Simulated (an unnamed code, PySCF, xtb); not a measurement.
Tautomers of CC(=O)CC#N. All species are isolated molecules in the gas phase. One relaxed conformer stands for each flexible species; it need not be the lowest. Strings in code marks are SMILES.

Quantity: electronic energy of isomers of C4H5NO relative to `CC(=O)CC#N`, in kJ/mol.

Level 1: frozen-core CCSD(T)/cc-pVTZ // CAM-B3LYP-D3(BJ)/def2-TZVP (unnamed code)
Level 2: B3LYP/6-311+G** // CAM-B3LYP-D3(BJ)/def2-TZVP (PySCF)
Level 3: frozen-core MP2/6-31G* // CAM-B3LYP-D3(BJ)/def2-TZVP (PySCF)
Level 4: GFN2-xTB (xtb)

```
species         level 1  level 2  level 3  level 4
--------------  -------  -------  -------  -------
`C/C(O)=C/C#N`    10.58     7.94    31.09     7.67
`C=C(O)CC#N`       48.6     52.8     75.3    39.57
`C/C(O)=C\C#N`    24.18    21.99     47.8    14.03
```
